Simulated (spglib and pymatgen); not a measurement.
# LuAlB4 in Pbam

Space group Pbam (No. 55); a = 5.8837 Å, b = 11.4062 Å, c = 3.4930 Å, α = 90.00°, β = 90.00°, γ = 90.00°

```json
[
 {"atom": "Lu", "site": "4g", "symmetry": "..m", "x": "0.1297", "y": "0.1502", "z": "0.0000"},
 {"atom": "Al", "site": "4g", "symmetry": "..m", "x": "0.1381", "y": "0.4100", "z": "0.0000"},
 {"atom": "B", "site": "4h", "symmetry": "..m", "x": "0.4746", "y": "0.1932", "z": "0.5000"},
 {"atom": "B", "site": "4h", "symmetry": "..m", "x": "0.3855", "y": "0.0476", "z": "0.5000"},
 {"atom": "B", "site": "4h", "symmetry": "..m", "x": "0.2912", "y": "0.3127", "z": "0.5000"},
 {"atom": "B", "site": "4h", "symmetry": "..m", "x": "0.3674", "y": "0.4694", "z": "0.5000"}
]
```

Problem. Decompose the zone-centre vibrations into irreducible representations and say which are IR or Raman active.

Solution. Point group mmm, 24 atoms in the primitive cell, 72 modes. Γ = 12Ag + 12B1g + 6B2g + 6B3g + 6Au + 6B1u + 12B2u + 12B3u. Acoustic: B1u + B2u + B3u. IR active: 5B1u + 11B2u + 11B3u. Raman active: 12Ag + 12B1g + 6B2g + 6B3g. Silent: 6Au. (Labels as in phonopy's character tables, standard setting.)

Structure: Materials Project mp-8631, relaxed with DFT. Analysis: spglib and pymatgen, 0.01 Å.
